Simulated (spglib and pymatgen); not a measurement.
An unreduced description of a crystal follows.

```
Ag2F5
1.0
   -9.90248     0.20733    -5.07650
   14.48050    -2.27916    -3.39774
   -1.95393    -2.72063     3.54789
Ag F
8 20
Direct
  0.99389   0.16486   0.85899
  0.47349   0.37726   0.61549
  0.97349   0.37726   0.61549
  0.50029   0.65536   0.34829
  0.97349   0.87726   0.11549
  0.95309   0.58966   0.37199
  0.44669   0.09916   0.88269
  0.47349   0.87726   0.11549
  0.22899   0.04676   0.59789
  0.99729   0.53726   0.78769
  0.66279   0.44766   0.16089
  0.28419   0.30686   0.07009
  0.80129   0.35206   0.02889
  0.71799   0.70776   0.63309
  0.83969   0.92696   0.50719
  0.29719   0.60896   0.01289
  0.10729   0.82756   0.72379
  0.14569   0.40246   0.20209
  0.69769   0.02096   0.65119
  0.82639   0.65346   0.96609
  0.36699   0.93176   0.37749
  0.50929   0.25216   0.38139
  0.94969   0.21726   0.44329
  0.57999   0.82276   0.85349
  0.24929   0.73356   0.57979
  0.12059   0.10106   0.26489
  0.43769   0.50236   0.84959
  0.64979   0.14556   0.21809
```

Problem. What is the symmetry of this crystal? Give space group, standard cell and sites.

Solution. Triclinic, point group -1, Pearson symbol aP28; the primitive cell holds 28 atoms. Sites, in one of the equivalent choices of origin:

Space group P-1 (No. 2); a = 4.879 Å, b = 7.357 Å, c = 11.130 Å, α = 88.62°, β = 89.18°, γ = 74.54°

```
atom  site  symmetry       x       y       z
----  ----  --------  ------  ------  ------
Ag      1e        -1  0.5000  0.5000  0.0000
Ag      1f        -1  0.5000  0.0000  0.5000
Ag      2i         1  0.0453  0.2781  0.7513
Ag      1d        -1  0.5000  0.0000  0.0000
Ag      1h        -1  0.5000  0.5000  0.5000
Ag      2i         1  0.9559  0.2124  0.2328
F       2i         1  0.4256  0.2762  0.4233
F       2i         1  0.3343  0.2317  0.9080
F       2i         1  0.4878  0.1600  0.1362
F       2i         1  0.0614  0.9748  0.1470
F       2i         1  0.3910  0.1251  0.6609
F       2i         1  0.1871  0.6695  0.4140
F       2i         1  0.8920  0.3563  0.0805
F       2i         1  0.2925  0.5545  0.1610
F       2i         1  0.1580  0.5497  0.6835
F       2i         1  0.0250  0.0704  0.3811
```

The structure is the DFT-relaxed one (GGA, GGA+U or r2SCAN) of Materials Project entry mp-542298. Analysis: spglib and pymatgen, 0.01 Å.
